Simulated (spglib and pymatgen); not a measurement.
## Zr$_{2}$GaCo$_{3}$: a form to analyse

```
CELL_PARAMETERS angstrom
      5.04531     0.00000     0.00000
     -2.52266     4.36937     0.00000
      0.00000     0.00000     7.66597
ATOMIC_POSITIONS crystal
  Zr 0.66667 0.33333 0.93914
  Zr 0.33333 0.66667 0.06086
  Zr 0.33333 0.66667 0.43914
  Zr 0.66667 0.33333 0.56086
  Ga 0.00000 0.00000 0.00000
  Ga 0.00000 0.00000 0.50000
  Co 0.17137 0.34274 0.75000
  Co 0.82863 0.65726 0.25000
  Co 0.82863 0.17137 0.25000
  Co 0.17137 0.82863 0.75000
  Co 0.65726 0.82863 0.75000
  Co 0.34274 0.17137 0.25000
```

Q: Convert this structure to an XYZ file.

A: 
```xyz
12
Lattice="5.0453 0.0000 0.0000 -2.5227 4.3694 0.0000 0.0000 0.0000 7.6660" Properties=species:S:1:pos:R:3 pbc="T T T"
Zr     2.5227     1.4565     7.1994
Zr     0.0000     2.9129     0.4666
Zr     0.0000     2.9129     3.3664
Zr     2.5227     1.4565     4.2995
Ga     0.0000     0.0000     0.0000
Ga     0.0000     0.0000     3.8330
Co     0.0000     1.4976     5.7495
Co     2.5227     2.8718     1.9165
Co     3.7484     0.7488     1.9165
Co    -1.2257     3.6206     5.7495
Co     1.2257     3.6206     5.7495
Co     1.2969     0.7488     1.9165
```

Structure: Materials Project mp-1215817, relaxed with DFT. Worked out with spglib and pymatgen to 0.01 Å.
